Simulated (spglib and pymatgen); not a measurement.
# PrSi in Pnma

Space group Pnma (No. 62); a = 8.3571 Å, b = 3.9620 Å, c = 5.9904 Å, α = β = γ = 90.00°

| atom | site | symmetry | x | y | z |
|---|---|---|---|---|---|
| Pr | 4c | .m. | 0.1792 | 0.2500 | 0.1134 |
| Si | 4c | .m. | 0.0345 | 0.2500 | 0.6190 |

All Pr atoms are moved by 0.15 Å along [111], the rest is kept.

What space group results, and how do the sites split?

Triclinic, point group 1 (order 1, from 8), Pearson symbol aP8. Sites in one of the equivalent settings:

Space group P1 (No. 1); a = 3.9620 Å, b = 5.9904 Å, c = 8.3571 Å, α = β = γ = 90.00°

| atom | site | symmetry | x | y | z |
|---|---|---|---|---|---|
| Pr | 1a | 1 | 0.2636 | 0.4003 | 0.6929 |
| Pr | 1a | 1 | 0.7636 | 0.6270 | 0.3344 |
| Pr | 1a | 1 | 0.7636 | 0.9003 | 0.8344 |
| Pr | 1a | 1 | 0.2636 | 0.1270 | 0.1929 |
| Si | 1a | 1 | 0.2500 | 0.8810 | 0.5345 |
| Si | 1a | 1 | 0.7500 | 0.1190 | 0.4655 |
| Si | 1a | 1 | 0.7500 | 0.3810 | 0.9655 |
| Si | 1a | 1 | 0.2500 | 0.6190 | 0.0345 |

The structure is the DFT-relaxed one (GGA, GGA+U or r2SCAN) of Materials Project entry mp-9968. Analysis: spglib and pymatgen, 0.01 Å.
